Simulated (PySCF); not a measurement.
Gas-phase reaction: 2 CH₂CHF + C₂HF ⇌ 3 CHF + C₃H₄ (propyne)

Energies from PySCF, thermal terms from the rigid-rotor harmonic-oscillator model, ideal gas at 1 bar. † marks an energy on the PBE0/def2-TZVP geometry and frequencies; other levels use their own. MP2 freezes the core. 6-31G* has spherical d functions here. All species are closed-shell singlets. B3LYP is the form with VWN-RPA correlation. CHF: computed as isolated molecules; such fragments, hydroxides, amides, oligomers or adducts are transient or little studied in the gas. MP2 isn't extrapolated to the basis-set limit.

| level | ΔH°(298 K), kJ |
|---|---|
| B3LYP/6-31G* | 820 |
| HF/6-31G* | [?] |
| MP2/def2-SVP† | [?] |
| PBE/def2-TZVP† | 852 |
| PBE0/def2-SVP† | 876 |

Problem. Some entries are withheld; supply them.

Solution. 
- HF/6-31G*, ΔH°(298 K), kJ: 702
- MP2/def2-SVP†, ΔH°(298 K), kJ: 861
